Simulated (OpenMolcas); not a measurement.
## Spin-orbit levels of Ni(F)(NMe2)

Ni(F)(NMe2), isolated, at a loosely converged GFN2-xTB geometry, the same for all spins.

```xyz
11

Ni     0.0000     0.0000     0.0000
F     -0.5899     1.4669    -0.6604
N      0.6179    -1.5223     0.7329
C      0.0798    -1.9869     1.9894
C      1.6658    -2.3808     0.2466
H     -0.3172    -3.0066     1.8832
H      0.8626    -2.0132     2.7619
H     -0.7269    -1.3252     2.3272
H      2.4988    -2.4137     0.9650
H      1.2947    -3.4093     0.1243
H      2.0416    -2.0253    -0.7177
```

Levels from SA-CASSCF(8,5) on the 3d orbitals, ANO-RCC-VDZP on Ni, F, N and ANO-RCC-VDZ on C, H, scalar-relativistic DKH2, RICD integrals (OpenMolcas 26.06), with spin-orbit coupling by RASSI and atomic mean-field integrals over 45 states.

```tsv
E (cm⁻¹)	states	spin-free parts
0.0	1	multiplicity 3 100 %
41.0	1	multiplicity 3 100 %
273	1	multiplicity 3 100 %
937	1	multiplicity 3 100 %
1020	1	multiplicity 3 100 %
1900	1	multiplicity 3 100 %
2100	1	multiplicity 3 100 %
2400	1	multiplicity 3 100 %
2570	1	multiplicity 3 100 %
2630	1	multiplicity 3 100 %
```

No ligand orbital and no second metal shell is active in the minimal space. All energies are vertical, at one fixed geometry that need not be a minimum. CASSCF on this space leaves out dynamic correlation. The species was generated by rule and need not be a known compound.
